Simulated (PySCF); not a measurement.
Gas-phase reaction: 2 SnH2Cl2 + 2 SnCl3 = 3 Cl2 + 4 SnHCl

Method: PySCF energies (xtb for GFN2) plus ideal-gas RRHO corrections (1 bar). † marks an energy on the PBE0/def2-TZVP geometry and frequencies; other levels use their own. MP2 and CCSD(T) freeze the core. Open shells (unrestricted): SnCl3 (multiplicity 2); the rest are closed-shell singlets. GFN2 has no spin-polarisation term. Sn: scalar-relativistic def2 core potential, no spin-orbit coupling. SnH2Cl2, SnCl3, SnHCl: computed as isolated molecules; such fragments, hydroxides, amides, oligomers or adducts are transient or little studied in the gas. MP2 isn't extrapolated to the basis-set limit; its ΔH°(298 K) is 1119.6 kJ in def2-SVP and 1022.2 kJ in def2-TZVPP. CCSD(T) isn't extrapolated to the basis-set limit. The harmonic model lacks anharmonicity and excited electronic states, which grow with temperature; levels with a mode under 35 cm⁻¹ are left out. Soft modes under 120 cm⁻¹ make the harmonic entropy rough for SnH2Cl2, SnCl3.

ΔH° and ΔS° at 298 K: BLYP/def2-TZVP† 818 kJ, 432 J/K; CCSD(T)/def2-SVP† 1019 kJ, 432 J/K; GFN2-xTB 416 kJ, 404 J/K; HF/def2-TZVP† 1057 kJ, 432 J/K; MP2/def2-SVP† 1120 kJ, 432 J/K.

With the heat capacities included, give log10 K (1 bar) at 800, 1200, 1400, 1600, 2000 K from BLYP/def2-TZVP†, CCSD(T)/def2-SVP†, GFN2-xTB, HF/def2-TZVP†, MP2/def2-SVP†.


```csv
T (K),BLYP/def2-TZVP†,CCSD(T)/def2-SVP†,GFN2-xTB,HF/def2-TZVP†,MP2/def2-SVP†
800,-31.3,-44.5,-6.6,-47.0,-51.1
1200,-14.0,-22.7,2.1,-24.4,-27.1
1400,-9.1,-16.6,4.4,-18.0,-20.4
1600,-5.4,-12.0,6.2,-13.3,-15.3
2000,-0.4,-5.7,8.6,-6.7,-8.3
```
